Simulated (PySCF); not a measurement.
Gas-phase reaction: 2 trisilylamine + 2 NH2 → 4 NH + 3 Si2H6

Energies from PySCF, thermal terms from the rigid-rotor harmonic-oscillator model, ideal gas at 1 bar. † marks an energy on the PBE0/def2-TZVP geometry and frequencies; other levels use their own. Open shells (unrestricted): NH2 (multiplicity 2), NH (multiplicity 3); the rest are closed-shell singlets. The harmonic model lacks anharmonicity and excited electronic states, which grow with temperature; levels with a mode under 35 cm⁻¹ are left out. Internal rotation in trisilylamine, Si2H6 is treated as a harmonic vibration of one conformer, which makes the entropy rough.

| level | ΔE electronic, kJ | ΔH°(298 K), kJ | ΔS°(298 K), J/K | ΔG°(1800 K), kJ |
|---|---|---|---|---|
| M06-2X/def2-TZVP† | 1526 | 1471 | 424 | 697 |
| PBE/def2-SVP | 1411 | 1358 | 407 | 618 |
| PBE/def2-TZVP† | 1441 | 1386 | 424 | 612 |
| PBE0/def2-TZVP | 1417 | 1362 | 424 | 589 |
| r2SCAN/def2-TZVP† | 1444 | 1389 | 424 | 615 |
ΔH° is lowest at PBE/def2-SVP and highest at M06-2X/def2-TZVP†. No reference value is set beside these.
